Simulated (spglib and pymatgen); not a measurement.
Dy$_{2}$AlCo$_{2}$ structure problem

```cif
data_Al2Co4Dy4
_chemical_formula_sum 'Dy4 Al2 Co4'
_space_group_name_H-M_alt 'Immm'
_space_group_IT_number 71
_space_group_name_Hall '-I 2 2'
_cell_length_a 4.00993
_cell_length_b 5.41261
_cell_length_c 8.30353
_cell_angle_alpha 90.000
_cell_angle_beta 90.000
_cell_angle_gamma 90.000
loop_
_space_group_symop_operation_xyz
  'x, y, z'
  '-x, -y, -z'
  '-x, -y, z'
  'x, y, -z'
  'x, -y, -z'
  '-x, y, z'
  '-x, y, -z'
  'x, -y, z'
  'x+1/2, y+1/2, z+1/2'
  '-x+1/2, -y+1/2, -z+1/2'
  '-x+1/2, -y+1/2, z+1/2'
  'x+1/2, y+1/2, -z+1/2'
  'x+1/2, -y+1/2, -z+1/2'
  '-x+1/2, y+1/2, z+1/2'
  '-x+1/2, y+1/2, -z+1/2'
  'x+1/2, -y+1/2, z+1/2'
loop_
_atom_site_label
_atom_site_type_symbol
_atom_site_symmetry_multiplicity
_atom_site_Wyckoff_symbol
_atom_site_fract_x
_atom_site_fract_y
_atom_site_fract_z
_atom_site_occupancy
Dy1 Dy 4 j 0.00000 0.50000 0.20501 1
Al1 Al 2 a 0.00000 0.00000 0.00000 1
Co1 Co 4 h 0.00000 0.21974 0.50000 1
```

Q: List the strongest reflections for Cu Kα radiation (λ = 1.54184 Å).

A: Simulated powder pattern, Cu Kα, λ = 1.54184 Å (kinematic, ideal powder, no thermal factors, no anomalous dispersion; the 30 strongest lines at most, above 1 %, up to 2θ = 90°):

```tsv
2θ (°)	d (Å)	I/Imax (%)	hkl
19.58	4.534	15	(011)
21.40	4.152	11	(002)
27.69	3.222	65	(110)
33.10	2.706	16	(020)
35.26	2.545	100	(112)
36.46	2.464	26	(013)
39.56	2.278	40	(103)
39.76	2.267	45	(022)
41.71	2.166	32	(121)
43.60	2.076	11	(004)
45.23	2.005	27	(200)
55.88	1.645	17	(130)
57.18	1.611	6.9	(220)
58.10	1.588	11	(015)
59.43	1.555	13	(213)
60.32	1.534	5.3	(105)
60.53	1.530	11	(132)
61.33	1.511	11	(033)
61.77	1.502	24	(222)
64.63	1.442	6.5	(204)
69.46	1.353	6.2	(040)
70.56	1.335	26	(125)
72.89	1.298	4.4	(310)
76.54	1.245	10	(215)
76.99	1.239	10	(312)
79.40	1.207	10.0	(233)
79.66	1.204	4.9	(303)
83.01	1.163	7.3	(143)
85.33	1.137	5.7	(107)
86.84	1.122	6.9	(240)
```

Structure: Materials Project mp-13431, relaxed with DFT. Worked out with spglib and pymatgen to 0.01 Å.
